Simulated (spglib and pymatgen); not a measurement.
Input:

```
CELL_PARAMETERS angstrom
      2.77563    -4.78647     0.00000
      2.77563     4.78647     0.00000
      0.00000     0.00000     9.28912
ATOMIC_POSITIONS crystal
  Sr 0.66130 0.33870 0.75000
  Sr 0.33870 0.66130 0.25000
  Sr 0.98010 0.98010 0.00000
  Sr 0.01990 0.01990 0.50000
  Mn 0.64920 0.31390 0.11220
  Mn 0.35080 0.68610 0.61220
  Mn 0.68610 0.35080 0.38780
  Mn 0.31390 0.64920 0.88780
  O  0.18240 0.36540 0.73270
  O  0.81760 0.63460 0.23270
  O  0.82010 0.17990 0.25000
  O  0.17990 0.82010 0.75000
  O  0.63460 0.81760 0.76730
  O  0.36540 0.18240 0.26730
  O  0.55380 0.05210 0.52130
  O  0.44620 0.94790 0.02130
  O  0.55410 0.55410 0.50000
  O  0.44590 0.44590 0.00000
  O  0.05210 0.55380 0.47870
  O  0.94790 0.44620 0.97870
```

Problem. What is the symmetry of this crystal? Give space group, standard cell and sites.

Solution. Orthorhombic, point group 222, Pearson symbol oS40; the primitive cell holds 20 atoms. Sites, in one of the equivalent choices of origin:

Space group C222₁ (No. 20); a = 5.551 Å, b = 9.573 Å, c = 9.289 Å, α = β = γ = 90.00°

```csv
atom,site,symmetry,x,y,z
Sr,4b,.2.,0.0000,0.6613,0.2500
Sr,4a,2..,0.9801,0.0000,0.0000
Mn,8c,1,0.0185,0.3323,0.3878
O,8c,1,0.2261,0.4085,0.2327
O,4b,.2.,0.0000,0.1799,0.2500
O,8c,1,0.1970,0.7509,0.0213
O,4a,2..,0.4459,0.0000,0.0000
```

Coordinates from mp-559975 of the Materials Project (computed, not measured). (spglib and pymatgen; tolerance 0.01 Å.)
